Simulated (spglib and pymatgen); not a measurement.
Ca5Sb3 in Pnma

Space group Pnma (No. 62); a = 12.6083 Å, b = 9.5749 Å, c = 8.3005 Å, α = β = γ = 90.00°

```tsv
atom	site	symmetry	x	y	z
Ca	8d	1	0.0778	0.5421	0.3084
Ca	4c	.m.	0.2723	0.2500	0.1815
Ca	4c	.m.	0.2078	0.2500	0.6537
Ca	4c	.m.	0.4949	0.2500	0.4650
Sb	8d	1	0.1710	0.0120	0.9382
Sb	4c	.m.	0.0156	0.2500	0.4231
```

Q: Describe the stacking of atomic layers parallel to (010) and the surface mesh of an ideal cut.

A: Surface mesh 8.301 Å × 12.608 Å, angle 90.0°, area 104.66 Å². The stacking repeats (up to a lateral shift) every 9.575 Å. Layers (atoms within 0.1 Å grouped), per mesh:

```csv
layer,height (Å),atoms,gap to next (Å)
1,0.00,Ca2,0.29
2,0.29,Sb2,0.23
3,0.52,Sb2,0.29
4,0.81,Ca2,1.99
5,2.80,Ca6 Sb2,1.99
6,4.79,Ca2,0.29
7,5.08,Sb2,0.23
8,5.31,Sb2,0.29
9,5.59,Ca2,1.99
10,7.58,Ca6 Sb2,1.99
```

The structure is the DFT-relaxed one (GGA, GGA+U or r2SCAN) of Materials Project entry mp-17564. By spglib and pymatgen, symprec 0.01 Å.
